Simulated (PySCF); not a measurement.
Gas-phase reaction: Cu + H → CuH

Method: PySCF energies plus ideal-gas RRHO corrections (1 bar). † marks an energy on the PBE0/def2-TZVP geometry and frequencies; other levels use their own. CCSD(T) freezes the core. Open shells (unrestricted): Cu (multiplicity 2), H (multiplicity 2); the rest are closed-shell singlets. Cu: all electrons, no relativistic terms. CCSD(T) isn't extrapolated to the basis-set limit. Warning, large T1 diagnostic: CuH (CCSD(T)/def2-SVP†).

PBE/def2-TZVP† gives ΔH°(298 K) = -257 kJ.

What do PBE0/def2-QZVP†, PBE0/def2-TZVP, CCSD(T)/def2-SVP† give?

PBE0/def2-QZVP†: -242 kJ; PBE0/def2-TZVP: -237 kJ; CCSD(T)/def2-SVP†: -238 kJ. For scale, ΔH°(298 K) is -257 kJ at this level, -260 kJ at ωB97M-V/def2-TZVP†, and runs from -656 to -120 kJ over the 20 levels computed.
